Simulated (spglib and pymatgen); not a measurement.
Space group C2/m (No. 12); a = 11.3274 Å, b = 3.2031 Å, c = 7.3770 Å, α = γ = 90.00°, β = 105.29°

| atom | site | symmetry | x | y | z |
|---|---|---|---|---|---|
| Li | 4i | m | 0.4723 | 0.0000 | 0.1953 |
| Mg | 4i | m | 0.1917 | 0.0000 | 0.1356 |
| Mg | 4i | m | 0.1387 | 0.0000 | 0.5289 |

Do the factor-group analysis of the Γ-point phonons.

Point group 2/m, 6 atoms in the primitive cell, 18 modes. Γ = 6Ag + 3Bg + 3Au + 6Bu. Acoustic: Au + 2Bu. IR active: 2Au + 4Bu. Raman active: 6Ag + 3Bg. Silent: none. (Labels as in phonopy's character tables, standard setting.)

Which tensor components does the point group allow?


- Point group = 2/m
- Centre of inversion = yes
- Chiral (Sohncke) group = no
- Spontaneous polarisation = forbidden
- Dielectric tensor = 4 independent; non-zero ε11, ε22, ε33, ε13
- Piezoelectric tensor = all zero
- Elastic tensor = 13 independent; non-zero C11, C12, C13, C15, C22, C23, C25, C33, C35, C44, C46, C55, C66

(Cartesian frame: b along y, a along x; Voigt indices.)

The structure is the DFT-relaxed one (GGA, GGA+U or r2SCAN) of Materials Project entry mp-1094600. By spglib and pymatgen, symprec 0.01 Å.
